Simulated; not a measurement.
# Unnamed-code run on Sb (Fm-3m, 1 atom in the cell): self-consistent single point

Computed with PBE (plane waves, PAW; the unnamed code).

This input was run:

Input for the unnamed code:
```yaml
# Sb
crystal:
  lattice:
    - [0.000000, 2.395710, 2.395710]
    - [2.395710, 0.000000, 2.395710]
    - [2.395710, 2.395710, 0.000000]
  atoms:
    - { symbol: Sb, position: [0.000000, 0.000000, 0.000000] }
basis:
  ecutwfc: 30.9 Ry
kpoints:
  mp_grid: { grid: [10, 10, 10] }
hamiltonian:
  xc: pbe
  pseudopotentials: { kind: paw }
scf:
  occupations: { method: cold, width: 0.0037 Ry }
output:
  forces: true
  eigenvalues: true
  stress: true
```

Output (repeated stretches shortened):

```
WARN dft: RAYON_NUM_THREADS=1 ignored (pool sized by the plan → 1); use --threads N
Pseudopotentials: kind: paw
Pseudopotential: Sb, paw, valence charge 15
Crystal: 1 atoms, lattice volume = 27.500 Å³
Basis set: ecut = 420.4159175005146 eV, 537 PW (Γ), exchange–correlation on 48×48×48 points (8 copies of the dense FFT grid, shifted against one another)
Bands: 12, of which v1, the nominal top of the filled ones, is band 8 counted from 1 (7 counted from 0)
Symmetry: 48 space group operations
Space group: Fm-3m (ITA 225), of the structure as read, at distance tolerance 3.0e-5 Å
k-points: 47 of 1000
Initial density: superposition of atomic densities (neutral atoms: chi_scale 0, normalization atom), corrected by the library's trained network
Initial wavefunctions: pseudopotential atomic-orbital guess
Eigensolver: davidson
Functional: x = pbe(κ = 0.804, μ = 0.2195149727645171), c = pbe(β = 0.06672455060314922)
SCF iter   1: F=—  HF=-6484.166712 eV  |F-HF|=—  |Δ(HF+E_count)|=         —  Δρ=7.61e-4  dr2=1.19e-4  ethr=1.77e-3  ⟨swp⟩=5.7  Hψ=3353  notcnv=0
all-band conjugate gradients solve this SCF's bands
preconditioner: auto → none
SCF iter   2: F=—  HF=-6484.166288 eV  |F-HF|=—  |Δ(HF+E_count)|=   4.24e-4  S|Δr|=    0.00e0  Δρ=5.40e-4  dr2=7.17e-5  ethr=7.91e-7  ⟨swp⟩=2.4  Hψ=1317  notcnv=0
SCF iter   3: F=—  HF=-6484.166296 eV  |F-HF|=—  |Δ(HF+E_count)|=   7.92e-6  S|Δr|=    0.00e0  Δρ=2.06e-4  dr2=8.72e-6  ethr=4.78e-7  ⟨swp⟩=2.4  Hψ=867  notcnv=0
SCF iter   4: F=—  HF=-6484.166305 eV  |F-HF|=—  |Δ(HF+E_count)|=   8.95e-6  S|Δr|=    0.00e0  Δρ=6.11e-5  dr2=7.18e-7  ethr=5.81e-8  ⟨swp⟩=2.1  Hψ=669  notcnv=0
SCF iter   5: F=—  HF=-6484.166305 eV  |F-HF|=—  |Δ(HF+E_count)|=   3.79e-7  S|Δr|=    0.00e0  Δρ=2.23e-5  dr2=1.19e-7  ethr=4.78e-9  ⟨swp⟩=2.8  Hψ=853  notcnv=0
SCF iter   6: F=-6484.166305 eV  HF=-6484.166305 eV  |F-HF|=3.87e-9  |Δ(HF+E_count)|=   8.28e-8  S|Δr|=    0.00e0  Δρ=3.35e-6  dr2=2.39e-9  ethr=6.67e-10  ⟨swp⟩=6.9  Hψ=2464  notcnv=0
SCF 1 converged in 6 iterations: F = -6484.166305 eV  dr2 = 2.39e-9
SCF converged after 6 iterations
Stability not checked (fill_not_monotonic)
Free energy (F): -6484.166305 eV
Harris-Foulkes:  -6484.166305 eV  (|F-HF|=3.87e-9)
Internal energy: -6484.166011 eV  (E = F + TS)
E sigma→0 (E₀):  -6484.166207 eV
Entropy (-TS):   -0.000294 eV (-0.294 meV/atom)
Fermi energy:    11.315459 eV
--- Per-component energies (eV) ---
  E_band       = -149.004644
  E_kinetic    = 206.241297
  E_local      = -1449.925111  (includes V_loc(G=0)·N_el)
  E_nonlocal   = 361.291337
  E_hartree    = 660.997714
  E_xc         = -138.408328
  E_vxc        = -96.164705  (∫ρ·V_xc dr)
  E_paw        = -4574.239220  (= ΣΔE_a)
  E_vpaw       = -492.440398  (= ΣTr[D̂ρ^β])
  E_aug_tail   = -0.000002  (compensation charges beyond the density's cutoff)
  E_ewald      = -1550.123700
  E_smearing   = -0.000294  (= −TS)
  E_closure    = 0.000000  (closes the sum)
  Σ components = -6484.166305   (vs F -6484.166305, Δ=0.00e0)
--- Forces (eV/Å), atoms counted from 1 ---
  atom   1  Sb    -0.00000000    -0.00000000    -0.00000000
  max |Σ_I F_I| component: 2.79e-31 eV/Å
--- Stress (GPa, compression-positive) ---
        0.050737      -0.000000      -0.000000
       -0.000000       0.050737       0.000000
       -0.000000      -0.000000       0.050737
  P = ⅓ Tr σ = 0.0507 GPa (0.507 kbar)
  The stress holds the Pulay correction. Without it, at fixed plane waves, as pw.x and ABINIT print it: P = 0.0134 GPa
--- Band table (eV; the first three rows and the last of 47) ---
  k-point 0: bands = ["-17.9735", "-17.9735", "-17.9735", "-17.9388", "-17.9388", "-1.4206", "16.5105", "16.5105", "16.5105", "21.5227", "21.7434", "21.7434"]
  k-point 1: bands = ["-17.9726", "-17.9698", "-17.9698", "-17.9385", "-17.9385", "-1.2267", "14.8660", "16.2744", "16.2744", "20.3527", "22.1632", "22.1632"]
  k-point 2: bands = ["-17.9702", "-17.9643", "-17.9643", "-17.9336", "-17.9336", "-0.6499", "11.9745", "15.7768", "15.7768", "19.7789", "22.4838", "22.4838"]
  k-point 46: bands = ["-17.9689", "-17.9627", "-17.9326", "-17.9200", "-17.8912", "3.9750", "7.6571", "8.9882", "10.0272", "19.7456", "20.5706", "24.1464"]
```

The run converged in 6 iterations.

The starting cell was generated: these elements placed on a structure prototype, without a prior relaxation; it need not be a known phase or ordering of this composition. Spin-orbit coupling is off. The unnamed code's pressure includes its estimate of the finite-basis (Pulay) stress.
